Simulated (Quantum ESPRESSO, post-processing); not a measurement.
# Complex bands of RbZnCl3 (cubic perovskite type) under compression and tension, part 2 of 2

Aim: the equilibrium lattice constant of RbZnCl3 (cubic perovskite type), and how gap and tunnelling decay along [001] change around it.

Quantum ESPRESSO 7.5; plane-wave DFT, PBE, GBRV ultrasoft pseudopotentials.

So far. Step 6 (SCF with pw.x, a = 5.134 Å): The run needed 10 iterations to bring the estimated error under 1e-09 Ry.

The structure was built from a prototype and need not be the compound's stable phase.

## 9. Complex bands with pwcond.x, a = 5.288 Å

a3.cbs.in reads:

```
&inputcond
  outdir = './out'
  prefixl = 'a3.scf'
  band_file = 'a3.cbs'
  ikind = 0
  ewind = 4.0
  epsproj = 1e-05
  nz1 = 7
  energy0 = 7.02
  denergy = -0.27
/
3
  0.00000000 0.00000000 1.00000000
  0.50000000 0.00000000 1.00000000
  0.50000000 0.50000000 1.00000000
31
```

Command:

```bash
> OMP_NUM_THREADS=1 mpirun -n 4 pwcond.x -in a3.cbs.in > a3.cbs.out
```

Wall time 4.6 min (4 MPI ranks of Intel Xeon Platinum 8488C (Sapphire Rapids), shared host); peak memory 0.46 GiB.

Numbers from this step:

```
peak of the smallest κ at the zone centre : 0.135 Å⁻¹
peak of the smallest κ at (1/2, 0)        : 0.584 Å⁻¹
peak of the smallest κ at (1/2, 1/2)      : 0.515 Å⁻¹
```

K across = (0, 0) in the cell's reciprocal vectors; values within 0.0025 1/Å of each other count once, columns are sorted by size at each energy, a dash where no further value was kept. Im kz of the slowest decaying states against energy, zero at the highest filled level of the SCF mesh:

```
energy (eV)  decay 1 (Å⁻¹)  decay 2 (Å⁻¹)  decay 3 (Å⁻¹)
      -1.08          0.376          0.486          0.492
      -0.81          0.235          0.303          0.495
      -0.54          0.032          0.049          0.306
      -0.27           0.08          0.254          0.395
       0.00          0.131          0.427          0.489
       0.27          0.135           0.51          0.532
       0.54          0.112          0.537          0.564
       0.81          0.045          0.541          0.597
       1.08          0.541          0.612           0.63
       1.35           0.54          0.622          0.651
       1.62          0.536          0.627          0.667
       1.89          0.531          0.629          0.678
       2.16          0.522          0.629          0.685
       2.43          0.512          0.625          0.689
       2.70          0.499           0.62           0.69
       2.97          0.484          0.612           0.69
       3.24          0.467          0.603          0.686
       3.51          0.101          0.446          0.592
       3.78          0.141          0.423          0.578
       4.05          0.166          0.396          0.563
       4.32          0.183          0.364          0.546
       4.59          0.195          0.327          0.527
       4.86          0.203          0.281          0.505
       5.13          0.207          0.222          0.481
       5.40          0.132          0.208          0.454
       5.67          0.205          0.423          0.491
       5.94            0.2          0.387          0.448
       6.21          0.191          0.345          0.398
       6.48          0.178          0.293          0.337
       6.75          0.161          0.224          0.259
       7.02           0.11          0.127          0.137
```

## 10. SCF with pw.x, a = 5.442 Å

a4.scf.in reads:

```
&control
  prefix = 'a4.scf'
  outdir = './out'
  pseudo_dir = './pseudo'
  calculation = 'scf'
  tprnfor = .true.
/
&system
  ibrav = 0
  nat = 5
  ntyp = 3
  ecutwfc = 40
  ecutrho = 200
  occupations = 'fixed'
  nbnd = 29
/
&electrons
  conv_thr = 1e-09
  mixing_beta = 0.6
  electron_maxstep = 120
/
ATOMIC_SPECIES
  Rb  85.4678  rb_pbe_v1.uspp.F.UPF
  Cl  35.4500  cl_pbe_v1.4.uspp.F.UPF
  Zn  65.3800  zn_pbe_v1.uspp.F.UPF
CELL_PARAMETERS angstrom
  5.44200000000000 0.00000000000000 0.00000000000000
  0.00000000000000 5.44200000000000 0.00000000000000
  0.00000000000000 0.00000000000000 5.44200000000000
ATOMIC_POSITIONS crystal
  Rb  0.000000000000 0.000000000000 0.000000000000
  Cl  0.500000000000 0.500000000000 0.000000000000
  Zn  0.500000000000 0.500000000000 0.500000000000
  Cl  0.500000000000 0.000000000000 0.500000000000
  Cl  0.000000000000 0.500000000000 0.500000000000
K_POINTS automatic
  6 6 6 0 0 0
```

Command:

```bash
> OMP_NUM_THREADS=1 mpirun -n 4 pw.x -nk 4 -in a4.scf.in > a4.scf.out
```

Wall time 16 s (4 MPI ranks); peak memory 0.41 GiB.

Read from the output:

```
free energy                          : -8368.2609 eV
valence top, on the run's zero       : 1.045 eV
conduction bottom, on the run's zero : 1.632 eV
gap by band count                    : 0.5877 eV
```

## 11. Complex band structure, a = 5.442 Å

a4.cbs.in is the input of step 9 with these lines changed:

```diff
@@ -2,4 +2,4 @@
   outdir = './out'
-  prefixl = 'a3.scf'
-  band_file = 'a3.cbs'
+  prefixl = 'a4.scf'
+  band_file = 'a4.cbs'
   ikind = 0
```

Command:

```bash
> OMP_NUM_THREADS=1 mpirun -n 4 pwcond.x -in a4.cbs.in > a4.cbs.out
```

Elapsed: 5.3 min, on 4 MPI ranks; peak memory 0.47 GiB.

Numbers from this step:

- peak of the smallest κ at the zone centre: 0.112 Å⁻¹
- peak of the smallest κ at (1/2, 0): 0.576 Å⁻¹
- peak of the smallest κ at (1/2, 1/2): 0.55 Å⁻¹

K across = (0, 0) in the cell's reciprocal vectors; values within 0.0025 1/Å of each other count once, columns are sorted by size at each energy, a dash where no further value was kept. Table of Im kz of the slowest decaying states by energy, zero at the highest filled level of the SCF mesh:

```
energy (eV)  decay 1 (Å⁻¹)  decay 2 (Å⁻¹)  decay 3 (Å⁻¹)
      -1.08          0.103          0.396          0.434
      -0.81          0.304          0.423          0.457
      -0.54          0.472           0.48           1.01
      -0.27          0.062          0.222          0.372
       0.00          0.112          0.425           0.49
       0.27          0.103          0.514          0.532
       0.54          0.046          0.541          0.573
       0.81          0.547          0.612          0.882
       1.08          0.549          0.628          0.645
       1.35          0.548          0.638          0.668
       1.62          0.544          0.643          0.685
       1.89          0.538          0.646          0.698
       2.16           0.53          0.645          0.707
       2.43          0.518          0.642          0.712
       2.70          0.504          0.636          0.714
       2.97          0.084          0.488          0.628
       3.24          0.135          0.469          0.619
       3.51          0.166          0.446          0.607
       3.78          0.187          0.421          0.594
       4.05          0.201          0.391          0.578
       4.32          0.211          0.355          0.561
       4.59          0.216          0.313          0.542
       4.86          0.218           0.26           0.52
       5.13          0.188          0.217          0.495
       5.40          0.025          0.213          0.468
       5.67          0.206          0.437          0.506
       5.94          0.194          0.401          0.464
       6.21          0.179          0.359          0.415
       6.48          0.156          0.307          0.356
       6.75          0.113           0.24          0.279
       7.02            0.1          0.133          0.156
```

## 12. The series side by side

Energy, gap and decay by lattice constant:

```
a (Å)  energy over the lowest (eV a cell)  gap on the mesh (eV)  slowest κ at mid-gap (1/Å)      at k across  peak of κ at the zone centre (1/Å)
4.826                               0.187                  1.72                       0.196  the zone centre                               0.210
4.980                               0.000                  1.45                       0.173  the zone centre                               0.183
5.134                               0.065                  1.14                       0.149  the zone centre                               0.161
5.288                               0.307                  0.85                       0.122  the zone centre                               0.135
5.442                               0.671                  0.59                       0.098  the zone centre                               0.112
```

## 13. By hand

Through 10 Å of barrier T ∝ exp(−2κd) is exp(−20 × 0.196) = 0.02 at a = 4.826 Å and exp(−20 × 0.098) = 0.14 at 5.442 Å, interfaces aside.

## 14. Results

| Property | Result |
| --- | --- |
| lattice constant of least energy | 5.009 Å |
| at a = 4.826 Å: gap, slowest decay at mid-gap | 1.72 eV, 0.196 1/Å |
| at a = 4.980 Å: gap, slowest decay at mid-gap | 1.45 eV, 0.173 1/Å |
| at a = 5.134 Å: gap, slowest decay at mid-gap | 1.14 eV, 0.149 1/Å |
| at a = 5.288 Å: gap, slowest decay at mid-gap | 0.85 eV, 0.122 1/Å |
| at a = 5.442 Å: gap, slowest decay at mid-gap | 0.59 eV, 0.098 1/Å |

**Reading.** At a = 4.980 Å, the point nearest the energy minimum, the gap is 1.45 eV and the slowest state decays with κ = 0.173 1/Å at mid-gap (PBE, GBRV ultrasoft). A third-order Birch-Murnaghan fit puts the least energy at a = 5.009 Å. As the lattice grows from 4.83 to 5.44 Å the gap falls (1.72 to 0.59 eV) and the slowest decay at mid-gap falls (0.196 to 0.098 1/Å). Of the three points across the current, the slowest decay belongs to the zone centre throughout. In a two-band model κ at mid-gap is 0.5123 √(m* E_g/4) with m* in electron masses; the values here ask for m* of 0.25 to 0.34, while κ/E_g runs from 0.114 to 0.167 1/(Å eV). κ at mid-gap is interpolated between grid points. Where the gap is indirect this mass is a fitting number, not a band mass. The cubic structure is imposed; its stability was not tested, and many such compounds tilt or take other structures. Only three points across the current were solved, and the gap is that of the SCF mesh. A semilocal gap is too small, and so are decay constants deep inside it. Spin-orbit coupling is left out; depending on the atoms that carry the levels of interest, it can split and shift them by tens to hundreds of meV.

[Logs are printed without paths, hosts, clocks, repeated set-up lines and the standing remarks that a program may print on its own settings, such as how far it seeks lower states.]

[Hosts, paths, dates, database ids (printed as entryN), source tags and the programs' standing remarks are cut or masked in the printed files.]

[Maps of the electrostatic potential energy from the unnamed code leave out the sawtooth potential of an applied field or a dipole correction, so their vacuum need not be flat; planar profiles and work functions include it.]
